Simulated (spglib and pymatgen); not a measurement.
Space group P4/mnc (No. 128); a = 6.381 Å, b = 6.381 Å, c = 9.428 Å, α = 90.00°, β = 90.00°, γ = 90.00°

| atom | site | symmetry | x | y | z |
|---|---|---|---|---|---|
| Rb | 4d | 2.22 | 0.0000 | 0.5000 | 0.2500 |
| Rb | 2b | 4/m.. | 0.0000 | 0.0000 | 0.5000 |
| Sc | 2a | 4/m.. | 0.0000 | 0.0000 | 0.0000 |
| F | 8h | m.. | 0.1366 | 0.2860 | 0.0000 |
| F | 4e | 4.. | 0.0000 | 0.0000 | 0.2158 |

The cell is strained by -2 % along [111]; perpendicular directions and fractional coordinates are kept.

**Question.** Which space group has the crystal after this change?

**Answer.** Monoclinic, point group 2/m (order 4, from 16), Pearson symbol mS40. Sites in one of the equivalent settings:

Space group C2/c (No. 15); a = 8.9379 Å, b = 9.0238 Å, c = 9.3297 Å, α = γ = 90.00°, β = 91.16°

```csv
atom,site,symmetry,x,y,z
Rb,4e,2,0.0000,0.5000,0.2500
Rb,4e,2,0.0000,0.0000,0.2500
Rb,4c,-1,0.2500,0.2500,0.0000
Sc,4d,-1,0.2500,0.2500,0.5000
F,8f,1,0.0387,0.6753,0.0000
F,8f,1,0.1753,0.0387,0.5000
F,8f,1,0.2500,0.2500,0.2842
```

Coordinates from mp-1209282 of the Materials Project (computed, not measured). (spglib and pymatgen; tolerance 0.01 Å.)
